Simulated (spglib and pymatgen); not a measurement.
The cell below is in an arbitrary setting: basis, origin, orientation and order of atoms are not standard.

```cif
data_Ca2I6In2
_chemical_formula_sum 'Ca2 I6 In2'
_space_group_name_H-M_alt 'P 1'
_space_group_IT_number 1
_cell_length_a 15.13391
_cell_length_b 14.14491
_cell_length_c 19.14477
_cell_angle_alpha 85.134
_cell_angle_beta 142.232
_cell_angle_gamma 57.659
loop_
_space_group_symop_operation_xyz
  'x, y, z'
loop_
_atom_site_label
_atom_site_type_symbol
_atom_site_fract_x
_atom_site_fract_y
_atom_site_fract_z
_atom_site_occupancy
Ca1 Ca 0.95663 0.19929 0.28275 1
Ca2 Ca 0.45663 0.19929 0.78275 1
I1 I 0.03849 0.19929 0.72739 1
I2 I 0.87477 0.19929 0.83811 1
I3 I 0.12663 0.19929 0.53275 1
I4 I 0.78663 0.19929 0.03275 1
I5 I 0.26405 0.19929 0.22739 1
I6 I 0.64921 0.19929 0.33811 1
In1 In 0.45495 0.19929 0.53275 1
In2 In 0.45831 0.19929 0.03275 1
```

Q: Determine the space group and list the independent atoms.

A: Orthorhombic, point group mmm, Pearson symbol oS20; the primitive cell holds 10 atoms. Sites, in one of the equivalent choices of origin:

Space group Cmcm (No. 63); a = 4.6186 Å, b = 15.1339 Å, c = 11.7255 Å, α = 90.00°, β = 90.00°, γ = 90.00°

```json
[
 {"atom": "Ca", "site": "4a", "symmetry": "2/m..", "x": "0.0000", "y": "0.0000", "z": "0.0000"},
 {"atom": "In", "site": "4c", "symmetry": "m2m", "x": "0.0000", "y": "0.2483", "z": "0.2500"},
 {"atom": "I", "site": "8f", "symmetry": "m..", "x": "0.0000", "y": "0.6372", "z": "0.0554"},
 {"atom": "I", "site": "4c", "symmetry": "m2m", "x": "0.0000", "y": "0.0800", "z": "0.7500"}
]
```

Structure: Materials Project mp-1206105, relaxed with DFT. Worked out with spglib and pymatgen to 0.01 Å.
